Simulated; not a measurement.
**How many bands does the GW gap of In2O3 (R-3c) need?**

Wanted: a G0W0 gap for In2O3 (R-3c) that is converged in bands and cutoff, or an estimate of the limit.

Program: an electronic-structure code. Level of theory: G0W0 on LDA, plane waves, PAW. Results are calculated unless marked as measured.

### Step 1. The starting structure

It takes space group R-3c (No. 167, trigonal). Conventional cell: a = 5.487 Å, b = 5.487 Å, c = 14.510 Å, α = 90.00°, β = 90.00°, γ = 120.00°. Nearest to In lie 6 O at 2.12 to 2.26 Å. Nearest to O lie 4 In at 2.12 to 2.26 Å. Farther neighbours and most contacts between anions are not listed.

The cell and positions come from the Crystallography Open Database and are kept as given unless a step says otherwise. This is not the form that In2O3 usually takes at ambient conditions. The default PAW set here is soft_2. Its files were made with PBE.

### Step 2. 113 empty bands, screening to 54 eV

G0W0 replaces the xc potential by the self-energy, built once from these orbitals. Only a window of levels is corrected, while the sums run over the empty bands that the input names.

File input.yaml:

```yaml
crystal:
  lattice:
    - [2.7435, 1.5839604635, 4.8366666667]
    - [-2.7435, 1.5839604635, 4.8366666667]
    - [0.0, -3.167920927, 4.8366666667]
  atoms:
    - { symbol: In, position: [0.35731, 0.35731, 0.35731] }
    - { symbol: In, position: [0.14269, 0.14269, 0.14269] }
    - { symbol: In, position: [0.64269, 0.64269, 0.64269] }
    - { symbol: In, position: [0.85731, 0.85731, 0.85731] }
    - { symbol: O, position: [0.548, 0.952, 0.25] }
    - { symbol: O, position: [0.25, 0.548, 0.952] }
    - { symbol: O, position: [0.952, 0.25, 0.548] }
    - { symbol: O, position: [0.452, 0.048, 0.75] }
    - { symbol: O, position: [0.75, 0.452, 0.048] }
    - { symbol: O, position: [0.048, 0.75, 0.452] }
kpoints:
  mp_grid: { grid: [4, 4, 4] }
hamiltonian:
  xc: lda
scf:
  occupations: { method: fixed }
gw:
  n_empty_bands: 113
  ecut_chi: 54
  qp_bands: [v3, c3]
  qp_kpoints: band_edges
  screening: { model: contour_deformation }
```

Launch:

```bash
$ dft run input.yaml --threads 3 --pin off --max-ram 64512MiB --backend cuda --events-out ev --progress --plain --runs-dir out --devices 1 --max-vram 24GiB  # rebuilt from the run's record
```

Numbers of over 12 decimals in the logs are rounded to 6 here.

Log:

```text
GPUs: using 1 of 1 available (devices: 1).
Engine: dft, x86_64-unknown-linux-gnu
Pseudopotentials: kind: paw
Pseudopotential: In, paw, valence charge 13, recommended cutoff 420 eV (normal), In.paw
Pseudopotential: O, paw, valence charge 6, recommended cutoff 420 eV (normal), O.paw
Functional definition: SPW92
  exchange = slater_x
  correlation = pw_c
device memory: the entry about to start is reckoned to put 2.8 GiB on a device that reports 64.9 GiB free (of which the cap on the GPU budget leaves the run 24.0 GiB)
GPU FFT provider: cuFFT
GPU libraries: cuBLAS 13.8.2, cuFFT 12.4.0, cuSOLVER 12.3.4
Crystal: 10 atoms, lattice volume = 126.109 Å³
Basis set: ecut = 420 eV, 2453 PW (Γ)
Bands: 54, of which v1, the nominal top of the filled ones, is band 44 counted from 1 (43 counted from 0)
Symmetry: 12 space group operations
Space group: R-3c (ITA 167), of the structure as read, at distance tolerance 5.0e-5 Å
k-points: 13 of 64
Non-local potential: In, projectors of the file, l = 0: 2, l = 1: 2, l = 2: 2, l = 3: 2
Non-local potential: O, projectors of the file, l = 0: 2, l = 1: 2, l = 2: 1
PAW form: soft (Blöchl's): semilocal exchange-correlation on the pseudo side does not see the compensation charge
PAW frozen core: In, regenerated for the run's functional, and the local potential with it (the file was generated under x = pbe(κ = 0.804, μ = 0.219515), c = pbe(β = 0.066725))
PAW frozen core: O, regenerated for the run's functional, and the local potential with it (the file was generated under x = pbe(κ = 0.804, μ = 0.219515), c = pbe(β = 0.066725))
PAW one-centre angular grid: In, 590 points (default); XC on 64 Gauss nodes
PAW one-centre angular grid: O, 110 points (default); XC on 64 Gauss nodes
Initial density: superposition of atomic densities (neutral atoms: chi_scale 0, normalization atom), corrected by the library's trained network
Initial wavefunctions: pseudopotential atomic-orbital guess
GPU buffer pool allocated for 64000 grid points (all kernels)
GPU transforms: local potential and band sums: pruned to the plane-wave sphere, on 40×40×40
Functional: x = slater, c = lda
SCF iter   1: F=—  HF=-25161.458859 eV  |F-HF|=—  |Δ(HF+E_count)|=         —  Δρ=1.99e-2  dr2=4.21e-1  ethr=1.77e-3  ⟨swp⟩=4.9  Hψ=2474  notcnv=0  defer=100
preconditioner: auto → Resta (q_TF=auto, 2.569 Å⁻¹)  ε∞=4.7  [insulator: Δε(μ)=0.997 eV  Ē_g=16.051 eV  n_scr=32 (ndim 8)  ℏωp=31.0 eV  f_vac=0.019  ε∞_Penn≈4.7]
SCF iter   2: F=—  HF=-25161.342449 eV  |F-HF|=—  |Δ(HF+E_count)|=   1.16e-1  Δρ=5.36e-3  dr2=1.57e-2  ethr=4.78e-4  ⟨swp⟩=2.2  Hψ=1102  notcnv=0  defer=101
SCF iter   3: F=—  HF=-25161.337007 eV  |F-HF|=—  |Δ(HF+E_count)|=   5.44e-3  Δρ=2.13e-3  dr2=3.66e-3  ethr=1.78e-5  ⟨swp⟩=2.0  Hψ=1155  notcnv=0  defer=104
SCF iter   4: F=—  HF=-25161.335790 eV  |F-HF|=—  |Δ(HF+E_count)|=   1.22e-3  Δρ=4.63e-4  dr2=1.81e-4  ethr=4.16e-6  ⟨swp⟩=3.0  Hψ=1187  notcnv=0  defer=104
SCF iter   5: F=—  HF=-25161.335769 eV  |F-HF|=—  |Δ(HF+E_count)|=   2.10e-5  Δρ=7.57e-5  dr2=6.99e-6  ethr=2.05e-7  ⟨swp⟩=1.0  Hψ=638  notcnv=0  defer=64
SCF iter   6: F=—  HF=-25161.335771 eV  |F-HF|=—  |Δ(HF+E_count)|=   1.31e-6  Δρ=1.34e-5  dr2=2.98e-7  ethr=7.95e-9  ⟨swp⟩=2.5  Hψ=1065  notcnv=0  defer=64
SCF iter   7: F=-25161.335771 eV  HF=-25161.335771 eV  |F-HF|=2.91e-10  |Δ(HF+E_count)|=   9.53e-9  Δρ=2.33e-6  dr2=7.72e-9  ethr=1.14e-10  ⟨swp⟩=9.2  Hψ=2435  notcnv=0
SCF 1 converged in 7 iterations: F = -25161.335771 eV  dr2 = 7.72e-9
  greatest PAW one-centre occupation: 0.991 electrons in one spin orbital (limit 2), on the In atom at site 2 (counted from 0), in its partial waves of l = 2
device memory: the entry about to start is reckoned to put 3.6 GiB (of the 3.6 GiB reckoned in all, the device holds 0.1 GiB already) on a device that reports 64.8 GiB free (of which the cap on the GPU budget leaves the run 24.0 GiB)
NSCF: frozen V_eff on 13 k-points
the band table was solved once the SCF had ended and its energy, with any forces and stress, was formed, with the checks that follow a solve (2607 applications of the Hamiltonian). They found nothing against the state; the energy, forces and stress were not computed again (output.eigenvalues in the input reference)
device memory: the entry about to start is reckoned to put 4.0 GiB on a device that reports 64.8 GiB free (of which the cap on the GPU budget leaves the run 24.0 GiB)
NSCF: frozen V_eff on 13 k-points
G₀W₀ screening: q 1/13
[... further progress lines ...]
device memory: the entry about to start is reckoned to put 0.8 GiB on a device that reports 73.6 GiB free (of which the cap on the GPU budget leaves the run 24.0 GiB)
NSCF: frozen V_eff on 1 k-points
device memory: the entry about to start is reckoned to put 0.8 GiB on a device that reports 73.6 GiB free (of which the cap on the GPU budget leaves the run 24.0 GiB)
NSCF: frozen V_eff on 1 k-points
device memory: the entry about to start is reckoned to put 0.8 GiB on a device that reports 73.6 GiB free (of which the cap on the GPU budget leaves the run 24.0 GiB)
NSCF: frozen V_eff on 1 k-points
SCF converged after 7 iterations
Free energy (F): -25161.335771 eV
Harris-Foulkes:  -25161.335771 eV  (|F-HF|=2.91e-10)
Internal energy: -25161.335771 eV  (E = F + TS)
E sigma→0 (E₀):  -25161.335771 eV
Fermi energy:    8.582943 eV
--- Per-component energies (eV) ---
  E_band       = 10.471173
  E_kinetic    = 2029.148682
  E_local      = -5865.990734  (includes V_loc(G=0)·N_el)
  E_nonlocal   = 1796.950456
  E_hartree    = 2238.408411
  E_xc         = -1282.291976
  E_vxc        = -956.594413  (∫ρ·V_xc dr)
  E_paw        = -16968.185707  (= ΣΔE_a)
  E_vpaw       = -1469.873665  (= ΣTr[D̂ρ^β])
  E_aug_tail   = 0.014791  (compensation charges beyond the density's cutoff)
  E_ewald      = -7111.109369
  E_core_change = 1.719675  (= ΣΔE_core)
  E_smearing   = -0.000000  (= −TS)
  E_closure    = -0.000000  (closes the sum)
  Σ components = -25161.335771   (vs F -25161.335771, Δ=0.00e0)
--- Band table (eV; the first three rows and the last of 13) ---
  k-point 0: bands = [... 40 lower, 8.3119, 8.3119, 8.5433, 8.5433, 9.7670, 13.9976, 14.6637, 15.7476, ... 6 higher]
  k-point 1: bands = [... 40 lower, 8.1759, 8.1848, 8.4155, 8.5829, 11.3606, 14.4073, 14.5204, 15.1499, ... 6 higher]
  k-point 2: bands = [... 40 lower, 7.8119, 7.8119, 8.5250, 8.5250, 13.4488, 13.4488, 14.3145, 14.3145, ... 6 higher]
  k-point 12: bands = [... 40 lower, 8.3946, 8.3946, 8.3946, 8.3946, 12.8990, 12.8990, 15.5984, 15.5984, ... 6 higher]
--- G₀W₀: contour deformation, 6 samples at zero and on the imaginary axis and 3 off it, 64 q-points, 113 empty bands' worth ---
  eigenvalues of the whole cell's RPA ε∞ on this k-mesh (on a slab, of 1 + 4πα/V) = 5.2904, 5.4302, 5.4302; static W/v taken at q = 0 is 0.185699
  bands read: the sum over 157 bands ends inside a degenerate multiplet in 4 slots, whose members it reads at an even weight; the widest, k=12: bands 155 to 158 (counted from 1) at 3/4 each
  gw.qp_kpoints: band_edges: 13 of 13 stored k-points solved, in 1 pass; an edge of the gap read off the rows below is read off those points alone
  `?` marks the rows in doubt; gw_qp.tsv's column doubts and the gw_qp event give each row's grounds
    ik  band        ε_KS         Σx   Σc(E_QP)       V_xc       Z   E_QP_lin       E_QP  E_QP is
     0    42      8.3119   -26.5037     4.9350   -21.4888  0.7424     8.2318     8.2320  root
     0    43      8.5433   -27.5356     4.7502   -22.7339  0.7507     8.4918     8.4919  root
     0    44      8.5433   -27.5356     4.7502   -22.7339  0.7507     8.4918     8.4919  root
     0    45      9.7670   -12.6718    -3.0875   -16.7627  0.8212    10.7949    10.7705  root
     0    46     13.9976    -9.3757    -4.0828   -14.8914  0.8090    15.4590    15.4304  root
     0    47     14.6637   -13.1481    -4.0697   -19.1819  0.7912    16.6887    16.6278  root
     1    42      8.1848   -26.8650     4.7306   -22.0560  0.7479     8.1062     8.1064  root
     1    43      8.4155   -26.6406     5.0176   -21.5208  0.7414     8.3131     8.3134  root
     1    44      8.5829   -26.8463     4.9968   -21.7580  0.7429     8.4914     8.4916  root
     1    45     11.3606   -14.5901    -2.6859   -18.4499  0.8000    12.5959    12.5345  root ?
     1    46     14.4073   -12.6673    -4.0126   -18.5312  0.7961    16.3075    16.2586  root
     1    47     14.5204   -11.5653    -4.0777   -17.3058  0.7918    16.2282    16.1832  root
     2    42      7.8119   -26.2554     4.8301   -21.3330  0.7417     7.7195     7.7197  root
     2    43      8.5250   -26.8576     4.9810   -21.7827  0.7432     8.4309     8.4311  root
     2    44      8.5250   -26.8576     4.9810   -21.7827  0.7432     8.4309     8.4311  root
     2    45     13.4488   -13.9135    -3.4897   -18.9532  0.7863    15.0280    14.9987  root
     2    46     13.4488   -13.9135    -3.4897   -18.9532  0.7863    15.0280    14.9987  root
     2    47     14.3145   -11.8025    -4.0421   -17.5520  0.7990    16.0636    16.0218  root
     3    42      8.2845   -26.9422     4.8596   -21.9922  0.7458     8.1940     8.1943  root
     3    43      8.3355   -26.4388     5.0455   -21.2631  0.7401     8.2049     8.2053  root
     3    44      8.5214   -27.2903     4.8061   -22.4413  0.7484     8.4785     8.4786  root
     3    45     11.6745   -14.7220    -2.7526   -18.6759  0.7974    12.9564    12.8758  root ?
     3    46     14.4816   -12.7866    -4.0395   -18.6830  0.7942    16.3893    16.3385  root
     3    47     14.5422   -11.5774    -4.0679   -17.2922  0.7908    16.2344    16.1890  root
     4    42      8.3235   -26.7376     4.9064   -21.7311  0.7441     8.2232     8.2234  root
     4    43      8.3539   -26.8749     4.9298   -21.8484  0.7439     8.2570     8.2573  root
[...]
11    46     14.0468   -13.6227    -3.7883   -19.0890  0.7858    15.7652    15.7247  root
    11    47     14.4175   -12.9056    -3.9290   -18.4882  0.7839    16.1169    16.0711  root
    12    42      8.3946   -26.8800     4.8894   -21.9071  0.7447     8.3109     8.3111  root
    12    43      8.3946   -26.8800     4.8894   -21.9071  0.7447     8.3109     8.3111  root
    12    44      8.3946   -26.8800     4.8894   -21.9071  0.7447     8.3109     8.3111  root
    12    45     12.8990   -13.4434    -3.3302   -18.1731  0.7934    14.3338    14.2985  root
    12    46     12.8990   -13.4434    -3.3302   -18.1731  0.7934    14.3338    14.2985  root
    12    47     15.5984   -13.3819    -4.4769   -19.8692  0.7742    17.6925    17.6088  root
```

The job ended after 25 s (1 × NVIDIA H100 80GB HBM3 (shared by 3 runs) with 3 threads of AMD EPYC 7R13 (Zen 3), shared host; peak memory 1.2 GiB; 25 s of CPU time).

This step gave:

```
bands summed                                 : 157
RPA ε∞ on this mesh (eigenvalues)            : 5.290, 5.430, 5.430
plane waves in the screening matrix          : 119
q-points in the mesh                         : 64
G0W0 gap on the mesh                         : 2.279 eV
k of the valence top                         : 0, 0, 0
k of the conduction bottom                   : 0, 0, 0
starting gap on the mesh                     : 1.184 eV
Z at the valence top                         : 0.7507
Z at the conduction bottom                   : 0.8212
least direct G0W0 gap on the computed points : 2.279 eV
```

The gap on the mesh goes from 1.18 eV to 2.28 eV, a correction of +1.09 eV, though a band edge has moved to another state.

### Step 3. 321 empty bands, screening to 108 eV

Bands and screening cutoff are moved together, since each hides the error of the other.

input.yaml, as its differences from that of step 2:

```diff
@@ -23,4 +23,4 @@
 gw:
-  n_empty_bands: 113
-  ecut_chi: 54
+  n_empty_bands: 321
+  ecut_chi: 108
   qp_bands: [v3, c3]
```

Log:

```text
GPUs: using 1 of 1 available (devices: 1).
[...]
GPU FFT provider: cuFFT
GPU libraries: cuBLAS 13.8.2, cuFFT 12.4.0, cuSOLVER 12.3.4
Crystal: 10 atoms, lattice volume = 126.109 Å³
Basis set: ecut = 420 eV, 2453 PW (Γ)
Bands: 54, of which v1, the nominal top of the filled ones, is band 44 counted from 1 (43 counted from 0)
Symmetry: 12 space group operations
[...]
k-points: 13 of 64
[...]
GPU buffer pool allocated for 64000 grid points (all kernels)
[...]
SCF iter   1: F=—  HF=-25161.458859 eV  |F-HF|=—  |Δ(HF+E_count)|=         —  Δρ=1.99e-2  dr2=4.21e-1  ethr=1.77e-3  ⟨swp⟩=4.9  Hψ=2474  notcnv=0  defer=100
[...]
SCF iter   7: F=-25161.335771 eV  HF=-25161.335771 eV  |F-HF|=2.91e-10  |Δ(HF+E_count)|=   9.53e-9  Δρ=2.33e-6  dr2=7.72e-9  ethr=1.14e-10  ⟨swp⟩=9.2  Hψ=2435  notcnv=0
SCF 1 converged in 7 iterations: F = -25161.335771 eV  dr2 = 7.72e-9
[...]
NSCF: frozen V_eff on 13 k-points
[...]
G₀W₀ screening: q 1/13
[... further progress lines ...]
[...]
SCF converged after 7 iterations
Free energy (F): -25161.335771 eV
[...]
Internal energy: -25161.335771 eV  (E = F + TS)
E sigma→0 (E₀):  -25161.335771 eV
Fermi energy:    8.582943 eV
[...]
--- Band table (eV; the first three rows and the last of 13) ---
  k-point 0: bands = [... 40 lower, 8.3119, 8.3119, 8.5433, 8.5433, 9.7670, 13.9976, 14.6637, 15.7476, ... 6 higher]
  k-point 1: bands = [... 40 lower, 8.1759, 8.1848, 8.4155, 8.5829, 11.3606, 14.4073, 14.5204, 15.1499, ... 6 higher]
  k-point 2: bands = [... 40 lower, 7.8119, 7.8119, 8.5250, 8.5250, 13.4488, 13.4488, 14.3145, 14.3145, ... 6 higher]
  k-point 12: bands = [... 40 lower, 8.3946, 8.3946, 8.3946, 8.3946, 12.8990, 12.8990, 15.5984, 15.5984, ... 6 higher]
[...]
0    42      8.3119   -26.5037     4.6644   -21.4888  0.7362     7.9584     7.9613  root
     0    43      8.5433   -27.5356     4.4656   -22.7339  0.7437     8.2048     8.2072  root
     0    44      8.5433   -27.5356     4.4656   -22.7339  0.7437     8.2048     8.2072  root
     0    45      9.7670   -12.6718    -3.2701   -16.7627  0.8144    10.5994    10.5878  root
     0    46     13.9976    -9.3757    -4.4268   -14.8914  0.8060    15.1228    15.0865  root
     0    47     14.6637   -13.1481    -4.5648   -19.1819  0.7859    16.1848    16.1328  root
     1    42      8.1848   -26.8650     4.4536   -22.0560  0.7415     7.8264     7.8293  root
     1    43      8.4155   -26.6406     4.7570   -21.5208  0.7350     8.0497     8.0528  root
[...]
3    47     14.5422   -11.5774    -4.4540   -17.2922  0.7862    15.8492    15.8030  root ?
[...]
6    45     13.6761   -13.9710    -4.0647   -19.2461  0.7828    14.9571    14.8864  root ?
[...]
12    44      8.3946   -26.8800     4.6197   -21.9071  0.7380     8.0386     8.0414  root
    12    45     12.8990   -13.4434    -3.6379   -18.1731  0.7877    14.0300    13.9908  root
    12    46     12.8990   -13.4434    -3.6379   -18.1731  0.7877    14.0300    13.9908  root
    12    47     15.5984   -13.3819    -4.9587   -19.8692  0.7684    17.1945    17.1269  root
```

Run time: 22 s. Hardware: 1 × NVIDIA H100 80GB HBM3 (shared by 3 runs) with 3 threads; peak memory 1.6 GiB; 24 s of CPU time.

Numbers from this step:

- bands summed: 365
- RPA ε∞ on this mesh (eigenvalues): 5.216, 5.361, 5.361
- plane waves in the screening matrix: 327
- q-points in the mesh: 64
- G0W0 gap on the mesh: 2.356 eV
- k of the valence top: 0, 0, 0.25
- k of the conduction bottom: 0, 0, 0
- starting gap on the mesh: 1.184 eV
- Z at the valence top: 0.7362
- Z at the conduction bottom: 0.8144
- least direct G0W0 gap on the computed points: 2.381 eV

Against the run with 4×4×4 mesh, 113 empty bands, screening to 54 eV, the gap moves by +0.08 eV.

### Step 4. 691 empty bands, screening to 180 eV

input.yaml, as its differences from that of step 3:

```diff
@@ -23,4 +23,4 @@
 gw:
-  n_empty_bands: 321
-  ecut_chi: 108
+  n_empty_bands: 691
+  ecut_chi: 180.0
   qp_bands: [v3, c3]
```

Log:

```text
GPUs: using 1 of 1 available (devices: 1).
[...]
GPU FFT provider: cuFFT
GPU libraries: cuBLAS 13.8.2, cuFFT 12.4.0, cuSOLVER 12.3.4
Crystal: 10 atoms, lattice volume = 126.109 Å³
Basis set: ecut = 420 eV, 2453 PW (Γ)
Bands: 54, of which v1, the nominal top of the filled ones, is band 44 counted from 1 (43 counted from 0)
Symmetry: 12 space group operations
[...]
k-points: 13 of 64
[...]
12    43      8.3946   -26.8800     4.3611   -21.9071  0.7342     7.7736     7.7829  root
    12    44      8.3946   -26.8800     4.3611   -21.9071  0.7342     7.7736     7.7829  root
    12    45     12.8990   -13.4434    -3.8344   -18.1731  0.7851    13.8151    13.7944  root
    12    46     12.8990   -13.4434    -3.8344   -18.1731  0.7851    13.8151    13.7944  root
    12    47     15.5984   -13.3819    -5.2398   -19.8692  0.7664    16.8992    16.8459  root ?
[key lines of the parts left out:]
SCF converged after 7 iterations
Free energy (F): -25161.335771 eV
Fermi energy:    8.582943 eV
```

Elapsed: 37 s, on 1 × NVIDIA H100 80GB HBM3 (shared by 3 runs) with 3 threads; peak memory 2.9 GiB; 64 s of CPU time.

This step gave:

| Property | Result |
| --- | --- |
| bands summed | 735 |
| RPA ε∞ on this mesh (eigenvalues) | 5.183, 5.319, 5.319 |
| plane waves in the screening matrix | 683 |
| G0W0 gap on the mesh | 2.456 eV |
| k of the valence top | 0, 0, 0.25 |
| k of the conduction bottom | 0, 0, 0 |
| starting gap on the mesh | 1.184 eV |
| least direct G0W0 gap on the computed points | 2.498 eV |

Against the run with 4×4×4 mesh, 321 empty bands, screening to 108 eV, the gap moves by +0.10 eV.

[end of part 1 of 2]

[Paths, hosts, dates, memory and timing lines, banners, echoed tables and standing remarks are left out of the program output.]

[Logs are printed without paths, hosts, clocks, repeated set-up lines and the standing remarks that a program may print on its own settings, such as how far it seeks lower states.]

[Runs of the session that timed out or met a known fault of the program may be left out.]

[Cells called generated may have been cut or substituted from an entry of the Crystallography Open Database or the Materials Project.]

[Hosts, paths, dates, database ids (printed as entryN), source tags and the programs' standing remarks are cut or masked in the printed files.]
